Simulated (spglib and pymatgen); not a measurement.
# DySbTe3: one structure

Space group R3m, hexagonal axes (No. 160); a = b = 4.3561 Å, c = 31.4143 Å, α = β = 90.00°, γ = 120.00°

```
atom  site  symmetry       x       y       z
----  ----  --------  ------  ------  ------
Dy      3a        3m  0.0000  0.0000  0.6024
Sb      3a        3m  0.0000  0.0000  0.3989
Te      3a        3m  0.0000  0.0000  0.9978
Te      3a        3m  0.0000  0.0000  0.7845
Te      3a        3m  0.0000  0.0000  0.2165
```

### Question
Which lines does a powder of this crystal give with Cu Kα radiation (λ = 1.54184 Å)?

### Answer
Simulated powder pattern, Cu Kα, λ = 1.54184 Å (kinematic, ideal powder, no thermal factors, no anomalous dispersion; the 30 strongest lines at most, above 1 %, up to 2θ = 90°):

```json
[
 {"2θ (°)": "8.44", "I/Imax (%)": "8.3", "hkl": "(0003)"},
 {"2θ (°)": "16.93", "I/Imax (%)": "7.8", "hkl": "(0006)"},
 {"2θ (°)": "27.58", "I/Imax (%)": "100", "hkl": "(0 1 -1 5)"},
 {"2θ (°)": "32.92", "I/Imax (%)": "6.9", "hkl": "(0 1 -1 8)"},
 {"2θ (°)": "37.25", "I/Imax (%)": "33", "hkl": "(1 0 -1 10)"},
 {"2θ (°)": "39.58", "I/Imax (%)": "7.0", "hkl": "(0 1 -1 11)"},
 {"2θ (°)": "41.46", "I/Imax (%)": "37", "hkl": "(1 1 -2 0)"},
 {"2θ (°)": "43.20", "I/Imax (%)": "4.4", "hkl": "(0 0 0 15)"},
 {"2θ (°)": "44.53", "I/Imax (%)": "8.0", "hkl": "(1 0 -1 13)"},
 {"2θ (°)": "45.08", "I/Imax (%)": "4.0", "hkl": "(1 1 -2 6)"},
 {"2θ (°)": "50.52", "I/Imax (%)": "19", "hkl": "(2 0 -2 5)"},
 {"2θ (°)": "52.43", "I/Imax (%)": "2.9", "hkl": "(0 0 0 18)"},
 {"2θ (°)": "52.54", "I/Imax (%)": "4.5", "hkl": "(1 0 -1 16)"},
 {"2θ (°)": "53.93", "I/Imax (%)": "1.7", "hkl": "(2 0 -2 8)"},
 {"2θ (°)": "56.94", "I/Imax (%)": "9.7", "hkl": "(0 2 -2 10)"},
 {"2θ (°)": "58.66", "I/Imax (%)": "2.2", "hkl": "(2 0 -2 11)"},
 {"2θ (°)": "61.42", "I/Imax (%)": "9.3", "hkl": "(1 1 -2 15)"},
 {"2θ (°)": "62.46", "I/Imax (%)": "2.9", "hkl": "(0 2 -2 13)"},
 {"2θ (°)": "64.23", "I/Imax (%)": "2.0", "hkl": "(0 1 -1 20)"},
 {"2θ (°)": "67.34", "I/Imax (%)": "16", "hkl": "(1 2 -3 5)"},
 {"2θ (°)": "68.95", "I/Imax (%)": "7.6", "hkl": "(1 1 -2 18)"},
 {"2θ (°)": "69.05", "I/Imax (%)": "2.0", "hkl": "(0 2 -2 16)"},
 {"2θ (°)": "72.85", "I/Imax (%)": "9.2", "hkl": "(2 1 -3 10)"},
 {"2θ (°)": "73.78", "I/Imax (%)": "4.1", "hkl": "(0 1 -1 23)"},
 {"2θ (°)": "74.36", "I/Imax (%)": "2.2", "hkl": "(1 2 -3 11)"},
 {"2θ (°)": "75.62", "I/Imax (%)": "6.2", "hkl": "(3 0 -3 0)"},
 {"2θ (°)": "77.39", "I/Imax (%)": "2.8", "hkl": "(1 1 -2 21)"},
 {"2θ (°)": "77.77", "I/Imax (%)": "3.1", "hkl": "(2 1 -3 13)"},
 {"2θ (°)": "83.86", "I/Imax (%)": "2.3", "hkl": "(2 1 -3 16)"},
 {"2θ (°)": "88.35", "I/Imax (%)": "2.6", "hkl": "(2 0 -2 23)"}
]
```

Structure: Materials Project mp-1225550, relaxed with DFT. By spglib and pymatgen, symprec 0.01 Å.
